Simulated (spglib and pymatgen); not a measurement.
Simulated powder pattern, Fe Kα, λ = 1.93735 Å (kinematic, ideal powder, no thermal factors, no anomalous dispersion; the 14 strongest lines at most, above 1 %, up to 2θ = 90°):

```csv
2θ (°),I/Imax (%)
38.32,100
44.54,39
64.81,41
77.87,44
82.04,12
```

### Question
Which structure gives this pattern?
(A) Hg2Mo2O7, P2/c (No. 13), a = 6.0332 Å, b = 3.9727 Å, c = 14.4488 Å, α = γ = 90.00°, β = 104.63°
(B) Hg2Pt2O7, Fd-3m, origin choice 1 (No. 227), a = b = c = 10.2249 Å, α = β = γ = 90.00°
(C) Nb5Pt3O, P6₃/mcm (No. 193), a = b = 8.0605 Å, c = 5.0784 Å, α = β = 90.00°, γ = 120.00°
(D) Hg(IO3)2, P2₁ (No. 4), a = 5.7760 Å, b = 5.6362 Å, c = 8.9861 Å, α = γ = 90.00°, β = 103.05°

### Answer
B, Hg2Pt2O7, Fd-3m, origin choice 1 (No. 227), a = b = c = 10.2249 Å, α = β = γ = 90.00°

Other candidates: Hg(IO3)2, DFT-relaxed, Materials Project mp-23407; Hg2Mo2O7, DFT-relaxed, Materials Project mp-30136; Nb5Pt3O, DFT-relaxed, Materials Project mp-17525.

Structure: Materials Project mp-755465, relaxed with DFT. By spglib and pymatgen, symprec 0.01 Å.
